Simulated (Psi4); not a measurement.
C$_{2}$N$_{2}$, charge +2, singlet, geometry from GFN2-xTB of the parent state (a state made from the parent by changing its charge); PBE/3-21G (Psi4).

The Psi4 input:
```
memory 2 GB

molecule {
2 1
  N    -0.00000000   -0.00000000   -1.83510915
  C    -0.00000000   -0.00000000   -0.68909940
  C     0.00000000    0.00000000    0.68909940
  N     0.00000000    0.00000000    1.83510915
}

set basis 3-21g

energy('pbe')
print_variables()
```

It wrote (shortened):

```
   => Loading Basis Set <=

    Name: 3-21G
    Role: ORBITAL
    Keyword: BASIS

         ---------------------------------------------------------
                                   SCF
               by Justin Turney, Rob Parrish, Andy Simmonett
                          and Daniel G. A. Smith
                              RKS Reference
         ---------------------------------------------------------

  ==> Geometry <==

    Molecular point group: d2h
    Full point group: D_inf_h

    Geometry (in Angstrom), charge = 2, multiplicity = 1:

       Center              X                  Y                   Z               Mass
    ------------   -----------------  -----------------  -----------------  -----------------
         N            0.000000000000     0.000000000000    -1.835109150000    14.003074004430
         C            0.000000000000     0.000000000000    -0.689099400000    12.000000000000
         C            0.000000000000     0.000000000000     0.689099400000    12.000000000000
         N            0.000000000000     0.000000000000     1.835109150000    14.003074004430

  Running in d2h symmetry.

  Rotational constants: A = ************  B =      0.15947  C =      0.15947 [cm^-1]
  Rotational constants: A = ************  B =   4780.76932  C =   4780.76932 [MHz]
  Nuclear repulsion =   77.284912305659105

  Charge       = 2
  Multiplicity = 1
  Electrons    = 24
  Nalpha       = 12
  Nbeta        = 12

  ==> Algorithm <==

  SCF Algorithm Type is DF.
  DIIS enabled.
  MOM disabled.
  Fractional occupation disabled.
  Guess Type is SAD.
  Energy threshold   = 1.00e-06
  Density threshold  = 1.00e-06
  Integral threshold = 1.00e-12

  ==> Primary Basis <==

  Basis Set: 3-21G
    Blend: 3-21G
    Number of shells: 20
    Number of basis functions: 36
    Number of Cartesian functions: 36
    Spherical Harmonics?: false
    Max angular momentum: 1

  ==> DFT Potential <==

   => LibXC <=

    Version 7.1.2
    S. Lehtola, C. Steigemann, M. J. T. Oliveira, and M. A. L. Marques,  SoftwareX 7, 1–5 (2018) (10.1016/j.softx.2017.11.002)

   => Composite Functional: PBE <=

    PBE GGA Exchange-Correlation Functional

    J.P. Perdew et. al., Phys. Rev. Lett., 77(18), 3865-3868, 1996

    Deriv               =              1
    GGA                 =           TRUE
    Meta                =          FALSE

    Exchange Hybrid     =          FALSE
    MP2 Hybrid          =          FALSE

   => Exchange Functionals <=

[...]
    DOCC [     5,    0,    0,    1,    0,    4,    1,    1 ]
    NA   [     5,    0,    0,    1,    0,    4,    1,    1 ]
    NB   [     5,    0,    0,    1,    0,    4,    1,    1 ]

   @DF-RKS iter  94:  -183.00812215006707    7.34963e-02   2.16686e-02 DIIS/ADIIS
    Occupation by irrep:
             Ag   B1g   B2g   B3g    Au   B1u   B2u   B3u
    DOCC [     4,    0,    1,    1,    0,    4,    1,    1 ]
    NA   [     4,    0,    1,    1,    0,    4,    1,    1 ]
    NB   [     4,    0,    1,    1,    0,    4,    1,    1 ]

   @DF-RKS iter  95:  -183.10856042243199   -1.00438e-01   2.72416e-03 DIIS/ADIIS
   @DF-RKS iter  96:  -183.00571970799624    1.02841e-01   2.20709e-02 DIIS/ADIIS
   @DF-RKS iter  97:  -183.01119680955514   -5.47710e-03   2.10696e-02 DIIS/ADIIS
   @DF-RKS iter  98:  -183.01647231585190   -5.27551e-03   2.00740e-02 DIIS/ADIIS
   @DF-RKS iter  99:  -183.01662226540475   -1.49950e-04   2.00347e-02 DIIS/ADIIS
   @DF-RKS iter 100:  -183.01594438226357    6.77883e-04   2.01717e-02 DIIS/ADIIS

PsiException: Could not converge SCF iterations in 100 iterations.

  Failed to converge.

Traceback (most recent call last):
  File "psi4", line 375, in <module>
  File "<string>", line 24, in <module>
  File "site-packages/psi4/driver/driver.py", line 533, in energy
  File "site-packages/psi4/driver/procrouting/proc.py", line 2760, in run_scf
  File "site-packages/psi4/driver/procrouting/proc.py", line 2047, in scf_helper
  File "site-packages/psi4/driver/procrouting/scf_proc/scf_iterator.py", line 93, in scf_compute_energy
  File "site-packages/psi4/driver/procrouting/scf_proc/scf_iterator.py", line 86, in scf_compute_energy
  File "site-packages/psi4/driver/procrouting/scf_proc/scf_iterator.py", line 609, in scf_iterate

psi4.driver.p4util.exceptions.SCFConvergenceError: Could not converge SCF iterations in 100 iterations.

Printing out the relevant lines from the Psithon --> Python processed input file:
      C     0.00000000    0.00000000    0.68909940
      N     0.00000000    0.00000000    1.83510915
    """)
    core.IO.set_default_namespace("")
    core.set_global_option("BASIS", "3-21g")
--> energy('pbe')
    print_variables()

!-------------------------------------------------------!
!                                                       !
!  Could not converge SCF iterations in 100 iterations. !
!                                                       !
!-------------------------------------------------------!
```

Convergence was not reached.
